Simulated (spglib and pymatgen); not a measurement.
**Na4IrO4 in I4/m**

Space group I4/m (No. 87); a = 7.082 Å, b = 7.082 Å, c = 4.698 Å, α = 90.00°, β = 90.00°, γ = 90.00°

| atom | site | symmetry | x | y | z |
|---|---|---|---|---|---|
| Na | 8h | m.. | 0.4097 | 0.1962 | 0.0000 |
| Ir | 2a | 4/m.. | 0.0000 | 0.0000 | 0.0000 |
| O | 8h | m.. | 0.0858 | 0.2577 | 0.0000 |

The cell is strained by +2 % along [110]; perpendicular directions and fractional coordinates are kept.

Q: What space group results, and how do the sites split?

A: Monoclinic, point group 2/m (order 4, from 8), Pearson symbol mS18. (No energy is implied.) Sites in one of the equivalent settings:

Space group C2/m (No. 12); a = 10.015 Å, b = 4.698 Å, c = 7.153 Å, α = γ = 90.00°, β = 134.43°

```
atom  site  symmetry       x       y       z
----  ----  --------  ------  ------  ------
Na      4i         m  0.4097  0.0000  0.2135
Na      4i         m  0.1962  0.0000  0.6059
Ir      2a       2/m  0.0000  0.0000  0.0000
O       4i         m  0.2577  0.0000  0.3435
O       4i         m  0.0858  0.0000  0.8281
```

Coordinates from mp-28698 of the Materials Project (computed, not measured). By spglib and pymatgen, symprec 0.01 Å.
